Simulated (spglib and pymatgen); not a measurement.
Space group C2/c (No. 15); a = 7.915 Å, b = 8.894 Å, c = 7.696 Å, α = γ = 90.00°, β = 97.99°

```csv
atom,site,symmetry,x,y,z
Hg,8f,1,0.2254,0.3640,0.1692
P,8f,1,0.1162,0.0571,0.4728
P,4e,2,0.0000,0.1936,0.2500
Cl,4e,2,0.0000,0.6279,0.2500
```

Task: List the strongest reflections for Cu Kα radiation (λ = 1.54184 Å).

Result: Simulated powder pattern, Cu Kα, λ = 1.54184 Å (kinematic, ideal powder, no thermal factors, no anomalous dispersion; the 30 strongest lines at most, above 1 %, up to 2θ = 90°):

```json
[
 {"2θ (°)": "18.07", "I/Imax (%)": "11", "hkl": "(-1 1 1)"},
 {"2θ (°)": "20.01", "I/Imax (%)": "39", "hkl": "(111)"},
 {"2θ (°)": "22.69", "I/Imax (%)": "43", "hkl": "(200)"},
 {"2θ (°)": "23.16", "I/Imax (%)": "70", "hkl": "(021)"},
 {"2θ (°)": "23.34", "I/Imax (%)": "21", "hkl": "(002)"},
 {"2θ (°)": "26.51", "I/Imax (%)": "16", "hkl": "(-1 1 2)"},
 {"2θ (°)": "29.23", "I/Imax (%)": "49", "hkl": "(112)"},
 {"2θ (°)": "30.36", "I/Imax (%)": "11", "hkl": "(-2 0 2)"},
 {"2θ (°)": "31.45", "I/Imax (%)": "100", "hkl": "(-2 2 1)"},
 {"2θ (°)": "33.80", "I/Imax (%)": "29", "hkl": "(221)"},
 {"2θ (°)": "37.05", "I/Imax (%)": "27", "hkl": "(-1 1 3)"},
 {"2θ (°)": "39.23", "I/Imax (%)": "17", "hkl": "(-1 3 2)"},
 {"2θ (°)": "39.31", "I/Imax (%)": "16", "hkl": "(311)"},
 {"2θ (°)": "40.11", "I/Imax (%)": "21", "hkl": "(113)"},
 {"2θ (°)": "40.57", "I/Imax (%)": "18", "hkl": "(040)"},
 {"2θ (°)": "41.19", "I/Imax (%)": "16", "hkl": "(132)"},
 {"2θ (°)": "45.91", "I/Imax (%)": "11", "hkl": "(312)"},
 {"2θ (°)": "46.34", "I/Imax (%)": "8.1", "hkl": "(400)"},
 {"2θ (°)": "46.99", "I/Imax (%)": "16", "hkl": "(240)"},
 {"2θ (°)": "47.32", "I/Imax (%)": "12", "hkl": "(-1 3 3)"},
 {"2θ (°)": "47.33", "I/Imax (%)": "7.9", "hkl": "(042)"},
 {"2θ (°)": "47.43", "I/Imax (%)": "9.2", "hkl": "(-3 1 3)"},
 {"2θ (°)": "48.67", "I/Imax (%)": "7.8", "hkl": "(-1 1 4)"},
 {"2θ (°)": "49.19", "I/Imax (%)": "8.6", "hkl": "(331)"},
 {"2θ (°)": "49.24", "I/Imax (%)": "15", "hkl": "(-4 0 2)"},
 {"2θ (°)": "50.80", "I/Imax (%)": "13", "hkl": "(-4 2 1)"},
 {"2θ (°)": "54.86", "I/Imax (%)": "9.7", "hkl": "(332)"},
 {"2θ (°)": "56.64", "I/Imax (%)": "8.8", "hkl": "(-3 1 4)"},
 {"2θ (°)": "57.31", "I/Imax (%)": "8.0", "hkl": "(-1 3 4)"},
 {"2θ (°)": "64.64", "I/Imax (%)": "9.1", "hkl": "(025)"}
]
```

Coordinates from mp-28875 of the Materials Project (computed, not measured). (spglib and pymatgen; tolerance 0.01 Å.)
